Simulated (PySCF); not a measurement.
**H₆GaSi₂, SMILES `[Ga]([SiH3])[SiH3]` (charge 0, multiplicity 2)**

Calculation: PBE-D3(BJ)/def2-TZVP // r2SCAN-D4/def2-TZVP (PySCF).

| Property | Result |
|---|---|
| highest occupied spin orbital | -4.41 eV |
| dipole moment | 0.19 D |
| total energy | -2506.8194 Ha |
| cost | roughly 4 core-minutes |

Bond lengths (Å): Si1–Ga2 2.431, Si1–H4 1.489, Si1–H5 1.490, Si1–H6 1.491, Ga2–Si3 2.431, Si3–H7 1.491, Si3–H8 1.490, Si3–H9 1.489. Angles (°): Ga2–Si1–H4 109.3, Ga2–Si1–H5 107.7, Ga2–Si1–H6 116.4, H4–Si1–H5 107.5, H4–Si1–H6 107.8, H5–Si1–H6 107.8, Si1–Ga2–Si3 128.9, Ga2–Si3–H7 116.3, Ga2–Si3–H8 107.6, Ga2–Si3–H9 109.5, H7–Si3–H8 107.8, H7–Si3–H9 107.8, H8–Si3–H9 107.5.
Charge 0, spin multiplicity 2.
